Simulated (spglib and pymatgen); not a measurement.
**Cs$_{2}$NaMnF$_{6}$: one structure**

This cell was written in a non-standard basis with a shifted origin.

```
Cs2NaMnF6
1.0
    4.44762     0.00000     4.44762
    0.00000     4.44762    -4.44762
    0.00000     4.44762     4.44762
Cs F Mn Na
2 6 1 1
Direct
  0.28930   0.86492   0.67619
  0.28930   0.36492   0.17619
  0.78930   0.39034   0.20161
  0.78930   0.83950   0.65077
  0.78930   0.39034   0.65077
  0.34014   0.39034   0.65077
  0.23846   0.83950   0.20161
  0.78930   0.83950   0.20161
  0.78930   0.61492   0.42619
  0.78930   0.11492   0.92619
```

Question: Reduce this cell to its standard setting and name the space group.

Answer: Cubic, point group m-3m, Pearson symbol cF40; the primitive cell holds 10 atoms. Sites, in one of the equivalent choices of origin:

Space group Fm-3m (No. 225); a = b = c = 8.895 Å, α = β = γ = 90.00°

```tsv
atom	site	symmetry	x	y	z
Cs	8c	-43m	0.2500	0.2500	0.2500
Na	4b	m-3m	0.5000	0.5000	0.5000
Mn	4a	m-3m	0.0000	0.0000	0.0000
F	24e	4m.m	0.0000	0.0000	0.2246
```

The structure is the DFT-relaxed one (GGA, GGA+U or r2SCAN) of Materials Project entry mp-554302. Worked out with spglib and pymatgen to 0.01 Å.
